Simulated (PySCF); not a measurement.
Gas-phase reaction: 3 H2 + 3 SnCl2 → 2 SnHCl3 + SnH4

Method: PySCF energies plus ideal-gas RRHO corrections (1 bar). † marks an energy on the PBE0/def2-TZVP geometry and frequencies; other levels use their own. CCSD(T) freezes the core. All species are closed-shell singlets. Sn: scalar-relativistic def2 core potential, no spin-orbit coupling. SnHCl3: computed as isolated molecules; such fragments, hydroxides, amides, oligomers or adducts are transient or little studied in the gas. CCSD(T) isn't extrapolated to the basis-set limit.

M06-2X/def2-TZVP† gives ΔH°(298 K) = 103 kJ.

What do CCSD(T)/def2-TZVPP†, CCSD(T)/def2-SVP†, PBE0/def2-TZVP give?

CCSD(T)/def2-TZVPP†: 65 kJ; CCSD(T)/def2-SVP†: 38 kJ; PBE0/def2-TZVP: 93 kJ. For scale, ΔH°(298 K) is 103 kJ at this level, 81 kJ at ωB97M-V/def2-TZVP†, and runs from 21 to 439 kJ over the 18 levels computed.
